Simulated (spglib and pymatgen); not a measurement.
Simulated powder pattern, Cu Kα1, λ = 1.54056 Å (kinematic, ideal powder, no thermal factors, no anomalous dispersion; the 14 strongest lines at most, above 1 %, up to 2θ = 90°):

```
2θ (°)  I/Imax (%)
------  ----------
26.87           12
27.09           20
30.17           28
33.87           44
34.05          100
41.14           54
46.80           10
49.83          9.1
50.34           16
54.31           23
59.59           22
63.61           13
66.96           14
70.44           23
```

Q: To which candidate does the pattern belong?
(A) Co5SbO8, R-3m, hexagonal axes (No. 166), a = b = 5.8780 Å, c = 15.0708 Å, α = β = 90.00°, γ = 120.00°
(B) CoSbS, P2₁3 (No. 198), a = b = c = 5.8102 Å, α = β = γ = 90.00°
(C) PrSbTe, P4/nmm, origin choice 1 (No. 129), a = b = 4.3682 Å, c = 9.6499 Å, α = β = γ = 90.00°
(D) PrCoSb2, P4/nmm, origin choice 1 (No. 129), a = b = 4.3848 Å, c = 9.9442 Å, α = β = γ = 90.00°

A: D, PrCoSb2, P4/nmm, origin choice 1 (No. 129), a = b = 4.3848 Å, c = 9.9442 Å, α = β = γ = 90.00°

Other candidates: PrSbTe, DFT-relaxed, Materials Project mp-1018936; Co5SbO8, DFT-relaxed, Materials Project mp-33332; CoSbS, DFT-relaxed, Materials Project mp-1102443.

Coordinates from mp-1078839 of the Materials Project (computed, not measured). By spglib and pymatgen, symprec 0.01 Å.
